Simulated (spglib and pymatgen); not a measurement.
```cif
data_Ce4Sc2Si4
_chemical_formula_sum 'Ce4 Sc2 Si4'
_space_group_name_H-M_alt 'P4/mbm'
_space_group_IT_number 127
_space_group_name_Hall '-P 4 2ab'
_cell_length_a 7.27594
_cell_length_b 7.27594
_cell_length_c 4.35216
_cell_angle_alpha 90.000
_cell_angle_beta 90.000
_cell_angle_gamma 90.000
loop_
_atom_site_label
_atom_site_type_symbol
_atom_site_symmetry_multiplicity
_atom_site_Wyckoff_symbol
_atom_site_fract_x
_atom_site_fract_y
_atom_site_fract_z
_atom_site_occupancy
Ce1 Ce 4 h 0.17912 0.32088 0.50000 1
Sc1 Sc 2 a 0.00000 0.00000 0.00000 1
Si1 Si 4 g 0.38013 0.11987 0.00000 1
```

### Question
Do the factor-group analysis of the Γ-point phonons.

### Answer
Point group 4/mmm, 10 atoms in the primitive cell, 30 modes. Γ = 2A1g + 2A2g + 2B1g + 2B2g + 2Eg + A1u + 3A2u + 2B1u + 6Eu. Acoustic: A2u + Eu. IR active: 2A2u + 5Eu. Raman active: 2A1g + 2B1g + 2B2g + 2Eg. Silent: 2A2g + A1u + 2B1u. (Labels as in phonopy's character tables, standard setting.)

Structure: Materials Project mp-1205723, relaxed with DFT. (spglib and pymatgen; tolerance 0.01 Å.)
